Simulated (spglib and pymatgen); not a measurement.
Simulated powder pattern, Co Kα, λ = 1.79026 Å (kinematic, ideal powder, no thermal factors, no anomalous dispersion; the 14 strongest lines at most, above 1 %, up to 2θ = 90°):

```json
[
 {"2θ (°)": "28.94", "I/Imax (%)": "16"},
 {"2θ (°)": "37.99", "I/Imax (%)": "67"},
 {"2θ (°)": "38.32", "I/Imax (%)": "24"},
 {"2θ (°)": "40.41", "I/Imax (%)": "100"},
 {"2θ (°)": "40.62", "I/Imax (%)": "18"},
 {"2θ (°)": "45.23", "I/Imax (%)": "50"},
 {"2θ (°)": "46.55", "I/Imax (%)": "18"},
 {"2θ (°)": "47.77", "I/Imax (%)": "17"},
 {"2θ (°)": "49.30", "I/Imax (%)": "46"},
 {"2θ (°)": "51.82", "I/Imax (%)": "27"},
 {"2θ (°)": "53.07", "I/Imax (%)": "18"},
 {"2θ (°)": "54.85", "I/Imax (%)": "21"},
 {"2θ (°)": "74.32", "I/Imax (%)": "17"},
 {"2θ (°)": "85.01", "I/Imax (%)": "15"}
]
```

Task: Pick the candidate that matches the pattern.
(A) Na2S, Pnma (No. 62), a = 7.0640 Å, b = 4.2927 Å, c = 8.3111 Å, α = β = γ = 90.00°
(B) NaCl, Fm-3m (No. 225), a = b = c = 5.5881 Å, α = β = γ = 90.00°
(C) BeS, F-43m (No. 216), a = b = c = 4.8703 Å, α = β = γ = 90.00°
(D) HgS, F-43m (No. 216), a = b = c = 5.9393 Å, α = β = γ = 90.00°

Result: A, Na2S, Pnma (No. 62), a = 7.0640 Å, b = 4.2927 Å, c = 8.3111 Å, α = β = γ = 90.00°

Other candidates: BeS, DFT-relaxed, Materials Project mp-422; HgS, DFT-relaxed, Materials Project mp-1123; NaCl, DFT-relaxed, Materials Project mp-22862.

Structure: Materials Project mp-556978, relaxed with DFT. By spglib and pymatgen, symprec 0.01 Å.
